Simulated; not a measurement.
Input file for Zr(OH)4 (H₄O₄Zr), SMILES [OH][Zr]([OH])([OH])[OH], multiplicity 1, CAM-B3LYP/def2-TZVPD. Geometry: PBE-D3(BJ)/def2-SVP. The multiplicity is an assumed one; other spin states were not compared. The isomer is the one that the SMILES or the coordinates give; other isomers of the formula were not compared. The def2 effective core potentials stand for the cores of Zr; spin–orbit coupling is left out. Other conformers were not sampled.

Input for the program:
```yaml
crystal:
  periodic: [false, false, false]
  atoms:
    - {symbol: Zr, position_ang: [0.00000000, -0.00000000, 0.00000000]}
    - {symbol: O, position_ang: [1.11937170, 1.11937170, -1.11937170]}
    - {symbol: H, position_ang: [1.67611529, 1.67611528, -1.67611528]}
    - {symbol: O, position_ang: [-1.11937170, 1.11937170, 1.11937170]}
    - {symbol: H, position_ang: [-1.67611528, 1.67611528, 1.67611529]}
    - {symbol: O, position_ang: [-1.11937170, -1.11937170, -1.11937170]}
    - {symbol: H, position_ang: [-1.67611528, -1.67611529, -1.67611529]}
    - {symbol: O, position_ang: [1.11937170, -1.11937170, 1.11937170]}
    - {symbol: H, position_ang: [1.67611529, -1.67611528, 1.67611528]}
basis:
  gaussian:
    orbitals: def2-TZVPD
hamiltonian:
  xc: {name: CAM-B3LYP}
```

It prints:

```
WARN dft: RAYON_NUM_THREADS=2 ignored (pool sized by the plan → 2); use --threads N
Functional definition: CAM-B3LYP
integrals: 0.21 GiB planned
1295 factors; their error is unknown
integrals: 0.24 GiB planned
483 factors; integrals over basis functions are off by at most 8.3e-6 eV
mean field: 1.79 GiB planned
mean field evaluation 1: about -9520.8942 eV, gradient 1.1e2 eV
mean field evaluation 2: about -9485.7320 eV, gradient 1.8e2 eV
mean field evaluation 4: about -9541.3089 eV, gradient 4.1e0 eV
mean field evaluation 8: about -9541.3462 eV, gradient 2.1e-2 eV
mean field evaluation 16: about -9541.3805 eV, gradient 3.9e-5 eV
mean field -9541.38046615 eV, -350.6392647512 hartree, gradient 3.9e-5 eV, S^2 0.000000; 0 other end points of the search recorded, 0 dependent functions left out
reference -9541.38062717 eV, -350.6392706683 hartree; 24, 24 occupied and 212, 212 virtual orbitals, 1295 factors
Total energy: -9541.38062717 eV, -350.6392706683 hartree
```

The calculation finished and met its thresholds.

Cost: roughly 6 core-seconds.
